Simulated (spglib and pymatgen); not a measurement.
## Mn$_{2}$ZnS$_{4}$ structure problem

A powder of Mn2ZnS4 is cubic.

Simulated powder pattern, Ag Kα, λ = 0.560885 Å (kinematic, ideal powder, no thermal factors, no anomalous dispersion; the 18 strongest lines at most, above 1 %, up to 2θ = 30°):

```tsv
2θ (°)	I/Imax (%)
5.50	5.8
8.98	37
10.54	100
12.72	41
15.59	16
16.54	53
18.02	99
20.17	7.0
20.92	15
22.12	9.1
22.81	2.0
23.92	11
24.56	22
25.59	15
26.20	1.2
27.18	5.2
27.75	15
28.68	11
```

Question: What lattice and cell parameters give these lines?

Answer: With 1/d² = (h² + k² + l²)/a², the values of sin²θ stand in the ratios 3 : 8 : 11 : 16 : 24 : 27 : 32 : 40 : 43 : 48 : 51 : 56 : 59 : 64 : 67 : 72 : 75 : 80. Centring F, a = 10.129 Å, b = 10.129 Å, c = 10.129 Å, α = 90.00°, β = 90.00°, γ = 90.00°. Lines: 5.50° (111), 8.98° (220), 10.54° (311), 12.72° (400), 15.59° (422), 16.54° (511)+(333), 18.02° (440), 20.17° (620), 20.92° (533), 22.12° (444), 22.81° (551)+(711), 23.92° (642), 24.56° (553)+(731), 25.59° (800), 26.20° (733), 27.18° (822)+(660), 27.75° (751)+(555), 28.68° (840). The structure behind the pattern has space group Fd-3m, origin choice 1 (No. 227); the lines alone need not fix it.

Coordinates from mp-1104162 of the Materials Project (computed, not measured). (spglib and pymatgen; tolerance 0.01 Å.)
